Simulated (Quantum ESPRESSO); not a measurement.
Output of a Quantum ESPRESSO run (abridged):

```
     file Ni.pbe-n-kjpaw_psl.1.0.0.UPF: wavefunction(s)  4S 3D renormalized
     file O.pbe-n-kjpaw_psl.0.1.UPF: wavefunction(s)  2P renormalized
     file F.pbe-n-kjpaw_psl.1.0.0.UPF: wavefunction(s)  2S 2P renormalized
     G-vector sticks info
     --------------------
     sticks:   dense  smooth     PW     G-vecs:    dense   smooth      PW
     Sum        2821    1889    531               140495    76419   11289

     bravais-lattice index     =            0
     lattice parameter (alat)  =      10.6413  a.u.
     unit-cell volume          =    1387.5819 (a.u.)^3
     number of atoms/cell      =           18
     number of atomic types    =            3
     number of electrons       =       143.00
     number of Kohn-Sham states=           86
     kinetic-energy cutoff     =      55.0000  Ry
     charge density cutoff     =     330.0000  Ry
     scf convergence threshold =      1.0E-11
     mixing beta               =       0.2000
     number of iterations used =            8  plain     mixing
     Exchange-correlation= PBESOL
                           (   1   4  10   8   0   0   0)

     crystal axes: (cart. coord. in units of alat)
               a(1) = (   0.808959  -0.587865   0.000000 )
               a(2) = (   0.808959   0.587865   0.000000 )
               a(3) = (  -0.491750   0.000000   1.210712 )

     reciprocal axes: (cart. coord. in units 2 pi/alat)
               b(1) = (  0.618078 -0.850535  0.251042 )
               b(2) = (  0.618078  0.850535  0.251042 )
               b(3) = ( -0.000000  0.000000  0.825960 )

     ./Ni.pbe-n-kjpaw_psl.1.0.0.UPF
     Pseudo is Projector augmented-wave + core cor, Zval = 10.0
     Shape of augmentation charge: PSQ
     Using radial grid of 1195 points,  6 beta functions with:
     Q(r) pseudized with 0 coefficients

     ./O.pbe-n-kjpaw_psl.0.1.UPF
     Pseudo is Projector augmented-wave + core cor, Zval =  6.0
     Shape of augmentation charge: BESSEL
   [... lines left out ...]
        18        F      tau(  18) = (   0.8071666  -0.2453466  -0.0003947  )

     number of k points=    10  Gaussian smearing, width (Ry)=  0.0007
                       cart. coord. in units 2pi/alat
        k(    1) = (   0.0000000   0.0000000   0.0000000), wk =   0.0555556
        k(    2) = (   0.0000000   0.0000000  -0.4129801), wk =   0.0555556
        k(    3) = (   0.2060261   0.2835118   0.0836807), wk =   0.1111111
        k(    4) = (   0.2060261   0.2835118  -0.3292994), wk =   0.1111111
        k(    5) = (   0.4120522   0.0000000   0.1673614), wk =   0.1111111
        k(    6) = (   0.4120522   0.0000000  -0.2456187), wk =   0.1111111
        k(    7) = (  -0.0000000  -0.5670236  -0.0000000), wk =   0.1111111
        k(    8) = (  -0.0000000  -0.5670236  -0.4129801), wk =   0.1111111
        k(    9) = (  -0.2060261   0.2835118  -0.0836807), wk =   0.1111111
        k(   10) = (  -0.2060261   0.2835118   0.3292994), wk =   0.1111111

     Dense  grid:   140495 G-vectors     FFT dimensions: (  64,  64,  81)

     Smooth grid:    76419 G-vectors     FFT dimensions: (  54,  54,  72)

     Initial potential from superposition of free atoms

     starting charge     142.9985, renormalised to     143.0000
     Self-consistent Calculation

     iteration #  1     ecut=    55.00 Ry     beta= 0.20
     Davidson diagonalization with overlap
     ethr =  1.00E-02,  avg # of iterations =  2.0

     total energy              =   -1786.52332947 Ry
     estimated scf accuracy    <       1.45843732 Ry

     total magnetization       =    12.23 Bohr mag/cell
     absolute magnetization    =    12.23 Bohr mag/cell

     iteration #  2     ecut=    55.00 Ry     beta= 0.20
     Davidson diagonalization with overlap
     ethr =  1.02E-03,  avg # of iterations =  2.0

     total energy              =   -1786.47553051 Ry
     estimated scf accuracy    <       1.67404271 Ry

     total magnetization       =    11.40 Bohr mag/cell
     absolute magnetization    =    11.40 Bohr mag/cell

     iteration #  3     ecut=    55.00 Ry     beta= 0.20
     Davidson diagonalization with overlap
     ethr =  1.02E-03,  avg # of iterations =  1.0

     total energy              =   -1786.34461760 Ry
     estimated scf accuracy    <       9.54776234 Ry

   [... lines left out ...]
     atom   1 (R=0.137)  charge=  7.1967  magn=  1.6926
     atom   2 (R=0.137)  charge=  7.1871  magn=  1.7156
     atom   3 (R=0.137)  charge=  7.2153  magn=  1.6381
     atom   4 (R=0.137)  charge=  7.2102  magn=  1.6457
     atom   5 (R=0.137)  charge=  7.2102  magn=  1.6383
     atom   6 (R=0.137)  charge=  7.1929  magn=  1.7126
     atom   7 (R=0.139)  charge=  5.0922  magn=  0.6645
     atom   8 (R=0.137)  charge=  6.2379  magn=  0.1327
     atom   9 (R=0.137)  charge=  6.2225  magn=  0.1293
     atom  10 (R=0.137)  charge=  6.2426  magn=  0.1453
     atom  11 (R=0.137)  charge=  6.2171  magn=  0.1400
     atom  12 (R=0.137)  charge=  6.2086  magn=  0.1429
     atom  13 (R=0.137)  charge=  6.2159  magn=  0.1454
     atom  14 (R=0.137)  charge=  6.2368  magn=  0.1531
     atom  15 (R=0.137)  charge=  6.2585  magn=  0.1505
     atom  16 (R=0.137)  charge=  6.2283  magn=  0.1487
     atom  17 (R=0.137)  charge=  6.2142  magn=  0.1459
     atom  18 (R=0.137)  charge=  6.2273  magn=  0.1435
     End of self-consistent calculation

 ------ SPIN UP ------------

          k = 0.0000 0.0000 0.0000 (  9573 PWs)   bands (ev):

   -18.7141 -18.3415 -18.2121 -18.1308 -17.9513 -17.8421 -17.6476 -17.5800
   -17.4997 -17.3714 -17.2188 -12.5915  -2.6436  -1.9661  -1.8403  -1.8006
    -1.5652  -1.4399  -1.2887  -1.1367  -1.0536  -0.9709  -0.9238  -0.8092
    -0.6117  -0.5418  -0.3722  -0.3031  -0.2046  -0.0559   0.0438   0.0840
     0.2378   0.3188   0.3663   0.5664   0.8446   0.9787   1.0464   1.1888
     1.2938   1.3798   1.5401   1.7405   1.7933   1.9672   2.0461   2.3742
     2.6276   2.8105   2.8573   2.9108   3.0177   3.0664   3.1152   3.1253
     3.1628   3.2624   3.3269   3.3403   3.4052   3.4570   3.5550   3.6031
     3.7032   3.7337   3.8224   3.8557   3.9074   4.0179   4.1263   4.1532
     4.2237   4.3442   4.3771   4.5959   4.9003   5.1435   8.1545  12.1442
    12.2151  13.2743  13.3210  13.7549  13.8910  14.5473

          k = 0.0000 0.0000-0.4130 (  9572 PWs)   bands (ev):

   -18.6819 -18.3443 -18.2871 -18.0927 -17.9555 -17.8443 -17.6508 -17.5788
   -17.4891 -17.3702 -17.2155 -12.5904  -2.4321  -2.0965  -1.9360  -1.9324
    -1.5432  -1.2927  -1.1576  -1.0733  -1.0542  -0.9783  -0.8489  -0.7480
    -0.7333  -0.4633  -0.4025  -0.2950  -0.2124  -0.1698  -0.0900   0.0260
     0.1237   0.3031   0.4188   0.4736   0.5044   0.8867   1.1530   1.2611
     1.4028   1.4928   1.5164   1.6933   1.8088   1.8409   2.1322   2.2158
     2.7726   2.8563   2.9837   3.0061   3.0574   3.1661   3.2056   3.3022
     3.3097   3.3837   3.4162   3.4399   3.4940   3.5184   3.5809   3.6446
     3.6599   3.6998   3.7303   3.7838   3.8711   3.9288   4.0228   4.0630
     4.0732   4.2051   4.3030   4.6747   4.7710   4.9616   9.5269   9.6262
    13.1856  13.2617  13.3699  13.6585  14.2129  14.5183

   [... 8 blocks of this kind left out ...]

 ------ SPIN DOWN ----------

          k = 0.0000 0.0000 0.0000 (  9573 PWs)   bands (ev):

   -18.4327 -18.0585 -17.9264 -17.8622 -17.6740 -17.5620 -17.3808 -17.3070
   -17.2229 -17.0942 -16.9406 -11.4059  -2.2617  -1.5219  -1.4728  -1.3807
   [... lines left out ...]
     the Fermi energy is     5.2460 ev
!    total energy              =   -1786.77316711 Ry
     total magnetization       =    13.00 Bohr mag/cell
     absolute magnetization    =    13.11 Bohr mag/cell
   [... lines left out ...]
     atom    6 type  1   force =    -0.00409996   -0.05603738    0.04138513
     atom    7 type  2   force =     0.01437181   -0.01547062    0.00700002
     atom    8 type  3   force =     0.00988069   -0.00423605    0.01108236
     atom    9 type  3   force =     0.00005772   -0.01092462    0.00575517
     atom   10 type  3   force =     0.01389803    0.00796576   -0.02616450
     atom   11 type  3   force =     0.01488706    0.00547063   -0.01780958
     atom   12 type  3   force =     0.00962325    0.00889489    0.00138736
     atom   13 type  3   force =     0.00599406    0.00516054   -0.00022040
     atom   14 type  3   force =     0.00203928   -0.00162146   -0.00452369
     atom   15 type  3   force =     0.03074103   -0.00005600   -0.01533506
     atom   16 type  3   force =     0.00140593   -0.00874400    0.01319448
     atom   17 type  3   force =     0.00867915   -0.01851155   -0.00244271
     atom   18 type  3   force =     0.00353292    0.01427017   -0.00085013

     Total force =     0.157600     Total SCF correction =     0.000005

          total   stress  (Ry/bohr**3)                   (kbar)     P=      -59.50
  -0.00035890   0.00000610  -0.00010187          -52.80        0.90      -14.99
   0.00000610  -0.00051965  -0.00000069            0.90      -76.44       -0.10
  -0.00010187  -0.00000069  -0.00033485          -14.99       -0.10      -49.26

   JOB DONE.
```

Write an input that gives this output.

Other spellings and defaults could give the same log, and not every line can be read from it. The input that was run (DFT, PBEsol, plane waves, PSlibrary PAW (PBE) pseudopotentials):

```fortran
&control
 calculation = 'scf'
 prefix = 'pwscf'
 outdir = './work'
 pseudo_dir = './'
 tprnfor = .true.
 tstress = .true.
/
&system
 ibrav = 0
 nat = 18
 ntyp = 3
 ecutwfc = 55
 ecutrho = 330
 occupations = 'smearing'
 smearing = 'gauss'
 degauss = 0.000734986
 nspin = 2
 starting_magnetization(1) = 0.200
 input_dft = 'pbesol'
/
&electrons
 conv_thr = 1.0e-11
 mixing_beta = 0.2
/
ATOMIC_SPECIES
Ni    58.6934  Ni.pbe-n-kjpaw_psl.1.0.0.UPF
O     15.9990  O.pbe-n-kjpaw_psl.0.1.UPF
F     18.9984  F.pbe-n-kjpaw_psl.1.0.0.UPF
ATOMIC_POSITIONS crystal
Ni    0.6746900000    0.6695380000    0.1502720000
Ni    0.3299060000    0.3523670000    0.8444050000
Ni    0.6717480000    0.6705230000    0.6770780000
Ni    0.3249980000    0.3427510000    0.3255080000
Ni    1.0012450000   -0.0002270000    0.5030660000
Ni    0.0075130000    0.9922950000   -0.0082850000
O     0.3049580000    0.6945540000   -0.0038540000
F     0.0193830000    0.6392480000    0.3264470000
F     0.3578400000    0.9831780000    0.6723030000
F     0.9066530000    0.8868090000    0.7091240000
F     0.0992100000    0.0966030000    0.3030580000
F     0.5763310000    0.5498030000    0.3704490000
F     0.4395180000    0.4299440000    0.6310120000
F     0.2218560000    0.2401570000    0.0357950000
F     0.7674530000    0.7669490000    0.9644590000
F     0.9677040000    0.3659470000    0.6615210000
F     0.6214950000    0.0294740000    0.3379700000
F     0.7074690000    0.2901170000   -0.0003260000
K_POINTS automatic
3 3 2  0 0 0
CELL_PARAMETERS angstrom
   4.5553550000    -3.3103450000     0.0000000000
   4.5553550000     3.3103450000     0.0000000000
  -2.7691070000     0.0000000000     6.8176790000
```

The starting cell comes from a database of computed structures (which also holds hypothetical and non-ambient phases and stackings), without a prior relaxation at this level. Its atoms were displaced at random from the sites of space group no. 5. The magnetic order is the one reached from the typed start; others were not searched systematically. With a pressure of about -6 GPa the cell is away from its equilibrium volume at this level. Forces in this geometry exceed 1 eV/Å.
